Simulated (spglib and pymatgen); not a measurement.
Simulated powder pattern, Co Kα, λ = 1.79026 Å (kinematic, ideal powder, no thermal factors, no anomalous dispersion; the 14 strongest lines at most, above 1 %, up to 2θ = 90°):

| 2θ (°) | I/Imax (%) |
|---|---|
| 10.62 | 46 |
| 35.60 | 32 |
| 40.25 | 6.9 |
| 43.33 | 8.6 |
| 43.46 | 12 |
| 45.99 | 100 |
| 52.48 | 6.1 |
| 52.59 | 23 |
| 58.23 | 33 |
| 63.05 | 8.4 |
| 70.14 | 9.1 |
| 75.38 | 9.7 |
| 82.30 | 13 |
| 86.95 | 11 |

**Question.** To which candidate does the pattern belong?
(A) ZrCuSiP, P4/nmm, origin choice 1 (No. 129), a = b = 3.5935 Å, c = 9.5264 Å, α = β = γ = 90.00°
(B) ZrCuSiAs, P4/nmm, origin choice 1 (No. 129), a = b = 3.6796 Å, c = 9.6702 Å, α = β = γ = 90.00°
(C) ZrCuGeAs, P4/nmm, origin choice 1 (No. 129), a = b = 3.7182 Å, c = 9.6364 Å, α = β = γ = 90.00°
(D) Zr2SiTe2As, P-4m2 (No. 115), a = b = 3.7525 Å, c = 10.2771 Å, α = β = γ = 90.00°

**Answer.** B, ZrCuSiAs, P4/nmm, origin choice 1 (No. 129), a = b = 3.6796 Å, c = 9.6702 Å, α = β = γ = 90.00°

Other candidates: ZrCuGeAs, DFT-relaxed, Materials Project mp-1078698; ZrCuSiP, DFT-relaxed, Materials Project mp-20588; Zr2SiTe2As, DFT-relaxed, Materials Project mp-1215465.

Structure: Materials Project mp-9929, relaxed with DFT. Analysis: spglib and pymatgen, 0.01 Å.
